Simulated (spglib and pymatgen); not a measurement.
A powder of Nb₃VS₆ is hexagonal.

Simulated powder pattern, Cu Kα, λ = 1.54184 Å (kinematic, ideal powder, no thermal factors, no anomalous dispersion; the 18 strongest lines at most, above 1 %, up to 2θ = 90°):

```tsv
2θ (°)	I/Imax (%)
14.47	72
19.04	8.8
30.73	38
31.60	18
34.12	59
37.98	12
42.89	100
44.41	5.5
54.63	35
54.97	13
56.83	12
60.52	8.4
66.00	8.5
69.40	7.2
71.85	20
72.95	7.5
85.93	19
86.21	4.8
```

Q: Index the lines and give the lattice centring and cell parameters.

A: Centring P, a = b = 5.8198 Å, c = 12.2390 Å, α = β = 90.00°, γ = 120.00°. Lines: 14.47° (0002), 19.04° (1 0 -1 1), 30.73° (1 1 -2 0), 31.60° (1 1 -2 1), 34.12° (1 1 -2 2), 37.98° (1 1 -2 3), 42.89° (1 1 -2 4), 44.41° (0006), 54.63° (3 0 -3 0), 54.97° (1 1 -2 6), 56.83° (3 0 -3 2), 60.52° (0008), 66.00° (2 2 -4 2), 69.40° (1 1 -2 8), 71.85° (2 2 -4 4), 72.95° (3 0 -3 6), 85.93° (3 0 -3 8), 86.21° (1 1 -2 10). The structure behind the pattern has space group P6₃22 (No. 182); the lines alone need not fix it.

Coordinates from mp-15958 of the Materials Project (computed, not measured). By spglib and pymatgen, symprec 0.01 Å.
